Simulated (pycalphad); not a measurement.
Source of the numbers: pycalphad with the COST 507 light-alloy database (1999); pressure 1 atm. These are 1990s assessments: newer ones move some temperatures and phases. Phase fractions are per mole of atoms. Diffusion is slow at the low end, where real alloys seldom reach equilibrium.

Task: Give the equilibrium state of Sn-52.3Zr (at.%) at 760 K.

Result: 
```
T = 760.00 K, P = 101325 Pa, N = 1 mol of atoms
G = -120914 J/mol, H = -70788 J/mol, S = 65.96 J/(mol K)  (SER reference)
chemical potentials (J/mol): Sn -90065, Zr -149049
phase             fraction      x(Sn)      x(Zr)
SN3ZR5              0.6503     0.3750     0.6250
SN2ZR               0.3497     0.6667     0.3333
```

Task: Give the equilibrium state of Sn-52.3Zr (at.%) at 1960 K.

Result: 
```
T = 1960.00 K, P = 101325 Pa, N = 1 mol of atoms
G = -229570 J/mol, H = 10280 J/mol, S = 122.37 J/(mol K)  (SER reference)
chemical potentials (J/mol): Sn -209149, Zr -248194
phase             fraction      x(Sn)      x(Zr)
LIQUID              0.5205     0.5710     0.4290
SN3ZR5              0.4795     0.3750     0.6250
```

Database names, with the compositions (at.%) that they take in these runs: SN3ZR5: Zr 62 Sn 38; SN2ZR: Sn 67 Zr 33.
